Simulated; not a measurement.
# ScCuSO (built on the sites of a database entry of ScCuS2): following an unstable mode, part 2 of 2

Which phase does ScCuSO (built on the sites of a database entry of ScCuS2) fall into along its unstable mode, and how much energy does it gain?

DFT LDA, scalar-relativistic, plane waves, norm-conserving pseudopotentials.

So far. Step 4 (The mode frozen in, largest atomic shift 0.14 Å): The run ends at a pressure of 1.04 GPa, with forces up to 0.36 eV/Å. Step 5 (Energy along the mode, all amplitudes (two of the runs …): The lowest of the steps tried is at 0.14 Å, 5.42 meV/atom below the parent; the bottom of the well need not coincide with a step.

The structure was built from a prototype and need not be the compound's stable phase.

## Step 6: Relaxation from the frozen mode

Starting from the lowest point found, all atoms and the cell are let go, so that strain and other modes of the same symmetry can join in.

Contents of input.yaml:

```yaml
crystal:
  lattice:
    - [3.3269663896, -2.639e-06, 0.0]
    - [-1.6634809093, 2.8812387304, 0.0]
    - [0.0, 0.0, 5.7315639064]
  atoms:
    - { symbol: Sc, position: [1.0240689104, 0.0209820606, 0.043609255] }
    - { symbol: Cu, position: [0.2904438653, 0.6292777944, 0.4027407295] }
    - { symbol: S, position: [0.3623119233, 0.691928738, 0.774721594] }
    - { symbol: O, position: [0.71131701, 0.3722572478, 0.2217284215] }
kpoints:
  mp_grid: { grid: [15, 15, 8] }
hamiltonian:
  xc: lda
  pseudopotentials: { kind: nc }
scf:
  occupations: { method: fixed }
output:
  forces: true
  stress: true
  eigenvalues: true
relax:
  adjacent_minimum: "off"
  f_tol: 0.002
  max_steps: 120
  cell: { stress_tol: 0.03 }
```

Launch:

```console
$ dft run input.yaml --threads 4 --pin off --max-ram 14336MiB --backend cpu --events-out ev --progress --plain --runs-dir out
```

Numbers of over 12 decimals in the logs are rounded to 6 here.

The program printed:

```text
[...]
Crystal: 4 atoms, lattice volume = 54.942 Å³
Basis set: ecut = 1251.723767 eV, 5529 PW (Γ)
Bands: 26, of which v1, the nominal top of the filled ones, is band 21 counted from 1 (20 counted from 0)
Symmetry: 1 space group operations
[...]
k-points: 901 of 1800 (time reversal used)
[...]
SCF iter   1: F=—  HF=-7228.060294 eV  |F-HF|=—  |Δ(HF+E_count)|=         —  Δρ=1.23e-1  dr2=1.59e1  ethr=3.10e-3  ⟨swp⟩=4.9  Hψ=89236  notcnv=0  defer=2224
[...]
SCF iter  10: F=-7225.959761 eV  HF=-7225.959761 eV  |F-HF|=1.17e-8  |Δ(HF+E_count)|=   6.30e-8  Δρ=1.15e-5  dr2=4.76e-8  ethr=2.38e-10  ⟨swp⟩=12.1  Hψ=146501  notcnv=0
SCF 1 converged in 10 iterations: F = -7225.959761 eV  dr2 = 4.76e-8
relax step   1: F+E_penalty+E_count = -7225.95976149 eV  Δ(F+E_penalty+E_count) = +0.000e0 eV  max|allowed force component| = 3.491e-1 eV/Å  Δτ_max = 0.0000 Å  P = +1.045 GPa  Ω = 54.942 Å³  (10 SCF iters, dr2 threshold 1.00e-7 eV, accepted)
Crystal: 4 atoms, lattice volume = 55.327 Å³
Basis set: ecut = 1251.723767 eV, 5597 PW (Γ)
[...]
iter 1 solved again at ethr=1.58e-5 eV; its pass at ethr=3.10e-3 eV (dr2=6.62e-3 eV) is discarded
[...]
SCF iter   7: F=-7225.976695 eV  HF=-7225.976695 eV  |F-HF|=4.59e-9  |Δ(HF+E_count)|=   1.01e-7  Δρ=1.04e-5  dr2=3.86e-8  ethr=9.52e-10  ⟨swp⟩=5.9  Hψ=86314  notcnv=0
SCF 2 converged in 7 iterations: F = -7225.976695 eV  dr2 = 3.86e-8
relax step   2: F+E_penalty+E_count = -7225.97669542 eV  Δ(F+E_penalty+E_count) = -1.693e-2 eV  max|allowed force component| = 2.720e-1 eV/Å  Δτ_max = 0.0197 Å  P = +0.296 GPa  Ω = 55.327 Å³  energy of the carried Pulay correction = -3.120e-5 eV  (7 SCF iters, dr2 threshold 4.00e-7 eV, accepted)
Crystal: 4 atoms, lattice volume = 55.905 Å³
Basis set: ecut = 1251.723767 eV, 5641 PW (Γ)
[...]
SCF iter   7: F=-7226.016498 eV  HF=-7226.016498 eV  |F-HF|=4.11e-8  |Δ(HF+E_count)|=   6.68e-7  Δρ=2.97e-5  dr2=2.97e-7  ethr=9.52e-10  ⟨swp⟩=11.1  Hψ=149610  notcnv=0
SCF 3 converged in 7 iterations: F = -7226.016498 eV  dr2 = 2.97e-7
relax step   3: F+E_penalty+E_count = -7226.01649784 eV  Δ(F+E_penalty+E_count) = -3.980e-2 eV  max|allowed force component| = 2.450e-1 eV/Å  Δτ_max = 0.1114 Å  P = -0.899 GPa  Ω = 55.905 Å³  energy of the carried Pulay correction = -7.748e-5 eV  (7 SCF iters, dr2 threshold 4.00e-7 eV, accepted)
[... from here on, the SCF cycles and remarks between the steps are left out ...]
relax step   4: F+E_penalty+E_count = -7226.10053988 eV  Δ(F+E_penalty+E_count) = -8.404e-2 eV  max|allowed force component| = 4.537e-1 eV/Å  Δτ_max = 0.2000 Å  P = -1.073 GPa  Ω = 56.485 Å³  energy of the carried Pulay correction = -1.235e-4 eV  (8 SCF iters, dr2 threshold 4.00e-7 eV, accepted)
relax step   5: F+E_penalty+E_count = -7226.23560263 eV  Δ(F+E_penalty+E_count) = -1.351e-1 eV  max|allowed force component| = 4.456e-1 eV/Å  Δτ_max = 0.1952 Å  P = -0.054 GPa  Ω = 56.682 Å³  energy of the carried Pulay correction = -1.391e-4 eV  (8 SCF iters, dr2 threshold 4.00e-7 eV, accepted)
relax step   6: F+E_penalty+E_count = -7226.39746838 eV  Δ(F+E_penalty+E_count) = -1.619e-1 eV  max|allowed force component| = 5.427e-1 eV/Å  Δτ_max = 0.1948 Å  P = -0.359 GPa  Ω = 57.017 Å³  energy of the carried Pulay correction = -1.653e-4 eV  (8 SCF iters, dr2 threshold 4.00e-7 eV, accepted)
relax step   7: F+E_penalty+E_count = -7226.57271056 eV  Δ(F+E_penalty+E_count) = -1.752e-1 eV  max|allowed force component| = 7.243e-1 eV/Å  Δτ_max = 0.1947 Å  P = -1.210 GPa  Ω = 56.943 Å³  energy of the carried Pulay correction = -1.595e-4 eV  (8 SCF iters, dr2 threshold 4.00e-7 eV, accepted)
relax step   8: F+E_penalty+E_count = -7226.77612359 eV  Δ(F+E_penalty+E_count) = -2.034e-1 eV  max|allowed force component| = 5.529e-1 eV/Å  Δτ_max = 0.1959 Å  P = -0.709 GPa  Ω = 55.920 Å³  energy of the carried Pulay correction = -7.872e-5 eV  (8 SCF iters, dr2 threshold 4.00e-7 eV, accepted)
relax step   9: F+E_penalty+E_count = -7226.81498819 eV  Δ(F+E_penalty+E_count) = -3.886e-2 eV  max|allowed force component| = 1.139e0 eV/Å  Δτ_max = 0.1949 Å  P = +1.737 GPa  Ω = 54.799 Å³  energy of the carried Pulay correction = +1.155e-5 eV  (9 SCF iters, dr2 threshold 4.00e-7 eV, accepted)
relax step  10: F+E_penalty+E_count = -7226.96921039 eV  Δ(F+E_penalty+E_count) = -1.542e-1 eV  max|allowed force component| = 5.716e-1 eV/Å  Δτ_max = 0.2000 Å  P = +0.608 GPa  Ω = 54.333 Å³  energy of the carried Pulay correction = +4.963e-5 eV  (8 SCF iters, dr2 threshold 4.00e-7 eV, accepted)
relax step  11: F+E_penalty+E_count = -7226.86243356 eV  Δ(F+E_penalty+E_count) = +1.068e-1 eV  max|allowed force component| = 1.445e0 eV/Å  Δτ_max = 0.1952 Å  P = +1.960 GPa  Ω = 54.100 Å³  energy of the carried Pulay correction = +6.884e-5 eV  (8 SCF iters, dr2 threshold 4.00e-7 eV, rejected (line search))
relax step  12: F+E_penalty+E_count = -7227.02471607 eV  Δ(F+E_penalty+E_count) = -5.551e-2 eV  max|allowed force component| = 9.636e-2 eV/Å  Δτ_max = 0.0635 Å  P = +0.486 GPa  Ω = 54.133 Å³  energy of the carried Pulay correction = +6.609e-5 eV  (12 SCF iters, accepted)
relax step  13: F+E_penalty+E_count = -7227.02697127 eV  Δ(F+E_penalty+E_count) = -2.255e-3 eV  max|allowed force component| = 1.919e-2 eV/Å  Δτ_max = 0.0191 Å  P = -0.079 GPa  Ω = 54.352 Å³  energy of the carried Pulay correction = +4.808e-5 eV  (6 SCF iters, dr2 threshold 4.00e-7 eV, accepted)
relax step  14: F+E_penalty+E_count = -7227.02702874 eV  Δ(F+E_penalty+E_count) = -5.747e-5 eV  max|allowed force component| = 2.974e-3 eV/Å  Δτ_max = 0.0048 Å  P = -0.016 GPa  Ω = 54.331 Å³  energy of the carried Pulay correction = +4.982e-5 eV  (6 SCF iters, dr2 threshold 3.45e-8 eV, accepted)
relax step  15: F+E_penalty+E_count = -7227.02703046 eV  Δ(F+E_penalty+E_count) = -1.719e-6 eV  max|allowed force component| = 6.897e-5 eV/Å  Δτ_max = 0.0005 Å  P = -0.000 GPa  Ω = 54.325 Å³  energy of the carried Pulay correction = +5.031e-5 eV  (6 SCF iters, dr2 threshold 5.53e-10 eV, accepted)
relax step  16: F+E_penalty+E_count = -7227.02778562 eV  Δ(F+E_penalty+E_count) = -7.552e-4 eV  max|allowed force component| = 8.464e-5 eV/Å  Δτ_max = 0.0000 Å  P = +0.064 GPa  Ω = 54.325 Å³  stress off target by 9.43e-2 GPa  SCF on the basis re-selected at this cell (its energy is not comparable with the rows above)  (7 SCF iters)
relax step  17: F+E_penalty+E_count = -7227.02779583 eV  Δ(F+E_penalty+E_count) = -1.021e-5 eV  max|allowed force component| = 5.536e-4 eV/Å  Δτ_max = 0.0006 Å  P = +0.003 GPa  Ω = 54.343 Å³  energy of the carried Pulay correction = -1.323e-6 eV  (4 SCF iters, dr2 threshold 2.22e-8 eV, accepted)
[...]
SCF iter   1: F=—  HF=-7227.027566 eV  |F-HF|=—  |Δ(HF+E_count)|=         —  Δρ=6.63e-6  dr2=2.07e-8  ethr=3.66e-7  ⟨swp⟩=4.2  Hψ=157974  notcnv=0  defer=2698
eigensolver tolerance schedule: the retry pair's looser diagonalisation over-reported the residual by 7436.85 of it (diagonalisation noise at 7.22 of the residual, at the tolerance the schedule requests for it); recorded, not acted on — ethr = c·dr2/N_el stays at c = 1.0e-1
SCF iter   2: F=—  HF=-7227.027797 eV  |F-HF|=—  |Δ(HF+E_count)|=   2.31e-4  Δρ=4.19e-6  dr2=9.72e-9  ethr=4.92e-11  ⟨swp⟩=3.9  Hψ=60544  notcnv=0  defer=2650
[...]
SCF iter   7: F=-7227.027797 eV  HF=-7227.027797 eV  |F-HF|=3.64e-12  |Δ(HF+E_count)|=  9.09e-12  Δρ=9.88e-8  dr2=3.58e-12  ethr=1.00e-12  ⟨swp⟩=12.7  Hψ=162288  notcnv=0
SCF 18 converged in 7 iterations: F = -7227.027797 eV  dr2 = 3.58e-12
relax step  18: F+E_penalty+E_count = -7227.02779714 eV  Δ(F+E_penalty+E_count) = -1.311e-6 eV  max|allowed force component| = 5.407e-4 eV/Å  Δτ_max = 0.0000 Å  P = +0.003 GPa  Ω = 54.343 Å³  stress off target by 4.01e-3 GPa  SCF on the basis re-selected at this cell (its energy is not comparable with the rows above)  (7 SCF iters)
[...]
SCF converged after 7 iterations
Free energy (F): -7227.027797 eV
[...]
Internal energy: -7227.027797 eV  (E = F + TS)
E sigma→0 (E₀):  -7227.027797 eV
Fermi energy:    11.925985 eV
[...]
--- Forces (eV/Å), atoms counted from 1 ---
  atom   1  Sc    -0.00004096     0.00002048     0.00053954
  atom   2  Cu     0.00002582    -0.00002557     0.00018608
  atom   3  S      0.00000114    -0.00000349    -0.00039121
  atom   4  O      0.00002280     0.00000294    -0.00033920
  max |Σ_I F_I| component: 8.79e-6 eV/Å
--- Stress (GPa, compression-positive) ---
        0.003779      -0.000001      -0.000018
       -0.000001       0.004011      -0.000011
       -0.000018      -0.000011       0.001683
  P = ⅓ Tr σ = 0.0032 GPa (0.032 kbar)
--- Band table (eV; the first three rows and the last of 901) ---
  k-point 0: bands = [... 17 lower, 9.2675, 11.1261, 11.9260, 11.9260, 13.6873, 13.7110, 13.7110, 13.7169, ... 1 higher]
  k-point 1: bands = [... 17 lower, 9.2771, 10.9699, 11.8948, 11.8949, 13.6742, 13.6742, 13.6834, 14.0829, ... 1 higher]
  k-point 2: bands = [... 17 lower, 9.3046, 10.6936, 11.8123, 11.8123, 13.5976, 13.5976, 13.7905, 14.8056, ... 1 higher]
  k-point 900: bands = [... 17 lower, 9.5353, 9.7710, 9.9820, 10.8052, 13.6020, 13.9887, 14.4504, 15.2501, ... 1 higher]
--- Relaxed structure (16 steps of the walk, 15 accepted, 2 SCFs on fresh bases) ---
  F+E_penalty+E_count = -7227.02779714 eV   max|allowed force component| = 5.407e-4 eV/Å   (the final SCF, on the basis selected at the relaxed cell)
  cell:  # Å, volume = 54.3431 Å³
    - [3.448119, -3.8990595741342706e-6, -6.8842177731135025e-6]
    - [-1.724058, 2.986152, 1.4685872429921392e-5]
    - [-1.1859835797933778e-5, 2.236690949489284e-5, 5.277771]
  atoms:
    - { symbol: Sc, position: [1.180370, 0.095273, 0.035075] }
    - { symbol: Cu, position: [-0.152965, 0.428620, 0.528171] }
    - { symbol: S, position: [0.513702, 0.761947, 0.718076] }
    - { symbol: O, position: [0.847035, 0.428605, 0.161479] }
```

Wall time 20 min (4 threads of Intel Xeon 6975P-C (Granite Rapids), shared host); peak memory 3.9 GiB; 80 min of CPU time.

Relaxation path:

```csv
step,energy less that of the first step (eV),largest force component (eV/Å),pressure (GPa),volume (Å³)
1,0.0000,0.3491,1.04,54.94
2,-0.0169,0.2720,0.30,55.33
3,-0.0567,0.2450,-0.90,55.90
4,-0.1408,0.4537,-1.07,56.48
5,-0.2758,0.4456,-0.05,56.68
6,-0.4377,0.5427,-0.36,57.02
7,-0.6129,0.7243,-1.21,56.94
8,-0.8164,0.5529,-0.71,55.92
9,-0.8552,1.1392,1.74,54.80
10,-1.0094,0.5716,0.61,54.33
11,-0.9027,1.4455,1.96,54.10
12,-1.0650,0.0964,0.49,54.13
13,-1.0672,0.0192,-0.08,54.35
14,-1.0673,0.0030,-0.02,54.33
15,-1.0673,0.0001,0.00,54.32
16*,-1.0680,0.0001,0.06,54.32
17,-1.0680,0.0006,0.00,54.34
18*,-1.0680,0.0005,0.00,54.34
```

Relaxation steps marked * repeat the geometry before them on a plane-wave basis chosen anew for their cell, so energy and pressure can jump there. Relaxation step 11 was tried and not accepted.

```csv
cell as run,before,after,change
a (Å),3.327,3.448,+3.6 %
b (Å),3.327,3.448,+3.6 %
c (Å),5.732,5.278,-7.9 %
volume (Å³/atom),13.74,13.59,-1.1 %
```

The atoms that moved most (Å, as changes of fractional coordinates times the final cell):

```csv
atom,dx,dy,dz,length
Cu2,-1.183,-0.599,0.662,1.482
S3,0.401,0.209,-0.299,0.542
O4,0.371,0.168,-0.318,0.517
Sc1,0.411,0.222,-0.045,0.469
```

The relaxed structure:

```cif
data_structure
_symmetry_space_group_name_H-M 'P 1'
_symmetry_Int_Tables_number 1
_cell_length_a 3.4481
_cell_length_b 3.4481
_cell_length_c 5.2778
_cell_angle_alpha 89.999
_cell_angle_beta 90.000
_cell_angle_gamma 120.000
_cell_volume 54.34
loop_
_atom_site_label
_atom_site_type_symbol
_atom_site_fract_x
_atom_site_fract_y
_atom_site_fract_z
_atom_site_occupancy
Sc1 Sc 0.18037 0.09527 0.03507 1
Cu2 Cu 0.84704 0.42862 0.52817 1
S3 S 0.51370 0.76195 0.71808 1
O4 O 0.84703 0.42861 0.16148 1
```

Numbers from this step:

```yaml
pressure: 0.003157 GPa
gap_on_the_k_mesh: 1.333 eV
volume_per_atom: 13.59 Å³
```

The distorted start has space group P1; the relaxation ends in P3m1.

## Step 7: The new phase in its own primitive cell

The relaxed structure is symmetrised, reduced to its primitive cell and relaxed tightly, as its phonons need.

input.yaml, the sections that differ from step 6:

```yaml
crystal:
  lattice:
    - [3.4481154727, 0.0, 0.0]
    - [-1.7240577363, 2.9861555945, 0.0]
    - [0.0, 0.0, 5.2777710489]
  atoms:
    - { symbol: Sc, position: [0.0, 0.0, 0.0350746039] }
    - { symbol: Cu, position: [0.6666666667, 0.3333333333, 0.5281711457] }
    - { symbol: S, position: [0.3333333333, 0.6666666667, 0.7180755822] }
    - { symbol: O, position: [0.6666666667, 0.3333333333, 0.1614786682] }
kpoints:
  mp_grid: { grid: [9, 9, 6] }
relax:
  adjacent_minimum: "off"
  f_tol: 0.001
  max_steps: 60
  cell: { stress_tol: 0.01 }
# hamiltonian, scf, output: as in step 6
```

The program printed:

```text
[...]
Crystal: 4 atoms, lattice volume = 54.343 Å³
Basis set: ecut = 1251.723767 eV, 5395 PW (Γ)
Bands: 26, of which v1, the nominal top of the filled ones, is band 21 counted from 1 (20 counted from 0)
Symmetry: 6 space group operations
[...]
k-points: 62 of 486 (time reversal used)
[...]
cell:  # Å, volume = 54.3431 Å³
    - [3.448115, -2.8867417615749973e-11, 0.0]
    - [-1.724058, 2.986156, 0.0]
    - [0.0, 0.0, 5.2777710489]
  atoms:
    - { symbol: Sc, position: [-3.238150488543893e-17, -1.850371707600889e-17, 0.035075] }
    - { symbol: Cu, position: [0.666667, 0.333333, 0.5281711457] }
    - { symbol: S, position: [0.333333, 0.666667, 0.718076] }
    - { symbol: O, position: [0.666667, 0.333333, 0.161479] }
[key lines of the parts left out:]
SCF converged after 8 iterations
Free energy (F): -7227.027647 eV
Fermi energy:    11.926107 eV
P = ⅓ Tr σ = 0.0037 GPa (0.037 kbar)
```

Elapsed: 9.9 s, on 4 threads; peak memory 0.67 GiB.

Little changed from the start: no atom moved by 0.005 Å and no cell edge by 0.1 %.

Numbers from this step:

```
pressure           : 0.003739 GPa
gap on the k-mesh  : 1.351 eV
direct gap on mesh : 1.741 eV
```

The largest force component left is 0.52 meV/Å and the pressure is 0.004 GPa, within the tolerances set. The cell now holds 13.59 Å³/atom.

## Step 8: The phases reached

The phases reached along the modes that were followed are set side by side.

Energies are those of the first relaxation, on the mesh of the frozen mode; space group, volume and gap are those of the last relaxation. Phases, by row:

```csv
mode frozen in,space group,energy from parent (meV/atom),volume (Å³/atom),gap on mesh (eV),lowest zone-centre optical mode (cm⁻¹),largest shift (Å)
parent,P3m1,0,13.73,0.262,–,–
"q = (0, 0, 0), 102i cm⁻¹",Cm,-123.4,13.48,0.405,–,1.153
"q = (0, 0, 0), 102i cm⁻¹",P3m1,-272.4,13.59,1.351,–,1.633
```

## Step 9: Outcome

```json
{
  "unstable mode of the parent": "q = (0, 0, 0), 102i cm⁻¹",
  "depth at the lowest point sampled": "5.42 meV/atom",
  "largest atomic shift at that point": "0.14 Å",
  "space group reached (within 0.01 Å)": "P3m1",
  "energy gained over the parent (first relaxation, on the mesh of the frozen mode)": "272 meV/atom",
  "volume per atom, phase reached": "13.6 Å³",
  "gap on the k-mesh, phase reached": "1.35 eV"
}
```

**Reading.** Along this mode the structure falls into P3m1, 272 meV/atom below the parent. At the parent's cell the well is 5.42 meV/atom deep on the steps tried, with its lowest point at a shift of 0.14 Å. Relaxing atoms and cell changes the gain by +267.01 meV/atom against the lowest step (energies at zero smearing). Most of the total comes from this relaxation. The end point has the space group of the parent. The modes of the phase reached were not computed on this path. Of the 2 patterns followed to their end from this parent, this one reaches the lowest energy. Each path keeps the symmetry of its pattern, so a lower phase may lie along a pattern not tried. With the field response the log warns that the k mesh is coarse for the force constants too, so the frequencies may not be converged. In this run the field response is not settled by the k meshes in reach, so its dielectric tensor, Born charges and longitudinal modes are rough. The starting cell was built on a prototype and not taken from a measurement, so the phase need not exist.

[Logs are printed without paths, hosts, clocks, repeated set-up lines and the standing remarks that a program may print on its own settings, such as how far it seeks lower states.]

[Hosts, paths, dates, database ids (printed as entryN), source tags and the programs' standing remarks are cut or masked in the printed files.]
